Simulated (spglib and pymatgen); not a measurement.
This cell was written in a non-standard basis with a shifted origin.

```xyz
28
Lattice="0.0000 0.0000 4.9300 0.0000 5.9843 0.0000 -10.4470 5.9843 0.0000" Properties=species:S:1:pos:R:3 pbc="T T T"
As    -2.0551     4.1507     1.7634
As    -0.0953     1.1585     2.3984
As    -7.2786    10.1350     4.8634
As    -5.3188     7.1428     4.2284
Li    -6.2987     5.6468     2.0809
Li    -1.0752     5.6468     4.5459
Li    -1.0752     2.6546     4.5459
Li    -6.2987     8.6389     2.0809
Ni    -3.4571     7.1428     2.0498
Ni    -8.6806     7.1428     4.5769
Ni    -9.1403    10.1350     2.1119
Ni    -3.9168     4.1507     4.5148
O     -0.0681     1.1585     0.6911
O     -8.0736     5.4798     0.7355
O     -5.2916     7.1428     1.0056
O     -2.8501     2.8216     0.9613
O     -8.0736     8.8059     0.7355
O     -4.5237     5.8137     3.4263
O     -4.5237     8.4720     3.4263
O     -1.6759     1.1585     3.0910
O     -0.4745     4.1507     1.0707
O     -5.6980     4.1507     0.6260
O     -7.3058    10.1350     3.1561
O     -6.8994     7.1428     3.5357
O     -9.7472     5.8137     3.2005
O     -9.7472     8.4720     3.2005
O     -2.0823     4.1507     3.4706
O     -2.8501     5.4798     0.9613
```

Find the space group, the conventional cell and the occupied Wyckoff positions.

Orthorhombic, point group mmm, Pearson symbol oP28; the primitive cell holds 28 atoms. Sites, in one of the equivalent choices of origin:

Space group Pnma (No. 62); a = 10.447 Å, b = 5.984 Å, c = 4.930 Å, α = β = γ = 90.00°

```tsv
atom	site	symmetry	x	y	z
Li	4a	-1	0.0000	0.0000	0.0000
Ni	4c	.m.	0.2280	0.7500	0.4937
As	4c	.m.	0.0938	0.2500	0.4356
O	4c	.m.	0.0964	0.2500	0.7819
O	4c	.m.	0.4425	0.2500	0.2049
O	8d	1	0.1699	0.0279	0.2729
```

Structure: Materials Project mp-22243, relaxed with DFT. (spglib and pymatgen; tolerance 0.01 Å.)
